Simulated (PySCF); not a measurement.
Gas-phase reaction: CH₃CF₃ → 2 HF + C₂HF

Energies from PySCF (xtb for GFN2), thermal terms from the rigid-rotor harmonic-oscillator model, ideal gas at 1 bar. † marks an energy on the PBE0/def2-TZVP geometry and frequencies; other levels use their own. MP2 and CCSD(T) freeze the core. 6-31G* has spherical d functions here. All species are closed-shell singlets. B3LYP is the form with VWN-RPA correlation. MP2 isn't extrapolated to the basis-set limit; its ΔH°(298 K) is 358.4 kJ in def2-SVP and 309.0 kJ in def2-TZVPP. CCSD(T) isn't extrapolated to the basis-set limit; its ΔH°(298 K) is 365.6 kJ in def2-SVP and 319.7 kJ in def2-TZVPP. The harmonic model lacks anharmonicity and excited electronic states, which grow with temperature; levels with a mode under 35 cm⁻¹ are left out. Internal rotation in CH₃CF₃ is treated as a harmonic vibration of one conformer, which makes the entropy rough.

ΔH° and ΔS° at 298 K: B3LYP/6-31G* 450 kJ, 292 J/K; CCSD(T)/def2-SVP† 366 kJ, 290 J/K; CCSD(T)/def2-TZVPP† 320 kJ, 290 J/K; GFN2-xTB 371 kJ, 291 J/K; MP2/def2-SVP† 358 kJ, 290 J/K; PBE/def2-TZVP† 343 kJ, 290 J/K.

Question: With the heat capacities included, give log10 K (1 bar) at 500, 1000, 1200, 1600, 2000 K from B3LYP/6-31G*, CCSD(T)/def2-SVP†, CCSD(T)/def2-TZVPP†, GFN2-xTB, MP2/def2-SVP†, PBE/def2-TZVP†.

Answer: 
| T (K) | B3LYP/6-31G* | CCSD(T)/def2-SVP† | CCSD(T)/def2-TZVPP† | GFN2-xTB | MP2/def2-SVP† | PBE/def2-TZVP† |
|---|---|---|---|---|---|---|
| 500 | -31.6 | -22.9 | -18.1 | -23.4 | -22.1 | -20.5 |
| 1000 | -7.8 | -3.5 | -1.1 | -3.8 | -3.2 | -2.4 |
| 1200 | -3.9 | -0.3 | 1.7 | -0.6 | 0.0 | 0.6 |
| 1600 | 1.0 | 3.6 | 5.1 | 3.4 | 3.8 | 4.3 |
| 2000 | 3.9 | 5.9 | 7.1 | 5.7 | 6.1 | 6.5 |
